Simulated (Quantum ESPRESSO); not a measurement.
**What a tighter setting buys: K_POINTS, AlSiTe3 (P-31m, 10 atoms in the cell)**

Cell: a = 7.0002 Å, b = 7.0002 Å, c = 7.5367 Å, α = 90.00°, β = 90.00°, γ = 120.00°.

Method of the run: PBEsol, GBRV 1.5 ultrasoft (PBESOL) pseudopotentials (plane waves; Quantum ESPRESSO).

Base settings: ecutwfc = 40 Ry; ecutrho = 200 Ry; occupations = fixed; potentials = {Al: al_pbesol_v1.uspp.F.UPF, Si: si_pbesol_v1.uspp.F.UPF, Te: te_pbesol_v1.uspp.F.UPF}; K_POINTS = automatic 3 3 2 1 1 1; nbnd = 31; conv_thr = 1e-10 Ry.

Misses are taken against the tightest run, automatic 9 9 7 1 1 1, which need not be fully converged itself. The energy is the free energy per atom.

The count of work is k-points × plane waves × bands × iterations; it is no time, and leaves out set-up, grids and terms that scale otherwise. Core times come from one kind of shared machine and are given to one figure; runs under 30 s give none.

The starting cell comes from a database of computed structures (which also holds hypothetical and non-ambient phases and stackings), without a prior relaxation at this level. Its lattice was rescaled by a random factor within 2.5 % of one. In the base run, with a pressure of about -3 GPa the cell is away from its equilibrium volume at this level.

```
K_POINTS               energy less reference (meV/atom)  pressure less reference (GPa)  largest difference in the force on any atom (eV/Å)  count of work / reference  core time / reference (rough)
---------------------  --------------------------------  -----------------------------  --------------------------------------------------  -------------------------  -----------------------------
automatic 1 1 1 1 1 1                           -116.05                          -0.87                                               0.318                     0.0068                           0.05
automatic 2 2 1 1 1 1                            -20.36                          -0.03                                               0.120                      0.014                           0.06
automatic 2 2 2 1 1 1                             -1.54                           0.04                                               0.020                      0.019                           0.06
automatic 3 3 2 1 1 1                             -2.69                          -0.02                                               0.024                      0.037                           0.07
automatic 4 4 3 1 1 1                             -0.46                           0.00                                               0.002                      0.100                            0.2
automatic 5 5 4 1 1 1                             -0.10                           0.00                                               0.000                       0.19                            0.3
automatic 6 6 5 1 1 1                             -0.03                           0.00                                               0.000                       0.34                            0.4
automatic 7 7 6 1 1 1                             -0.01                           0.00                                               0.000                       0.52                            0.5
automatic 9 9 7 1 1 1                              0.00                           0.00                                               0.000                        1.0                              1
```

Coarsest setting among those run that, with all tighter ones, holds the energy within 10 meV/atom of the reference: automatic 2 2 2 1 1 1, off by 1.5 meV/atom; it needs 0.019 of the reference's count of work and about 0.06 of the reference's time.

Coarsest setting among those run that, with all tighter ones, holds the energy within 2 meV/atom of the reference: automatic 4 4 3 1 1 1, off by 0.46 meV/atom; it needs 0.100 of the reference's count of work and about 0.2 of the reference's time. The coarser automatic 2 2 2 1 1 1 also lies inside, but a setting between leaves the range again, so that is luck.

The step from automatic 3 3 2 1 1 1 to automatic 4 4 3 1 1 1: it takes the miss in the energy from 2.7 to 0.46 meV/atom, for 2.7 times the count of work and roughly 3 times the time.
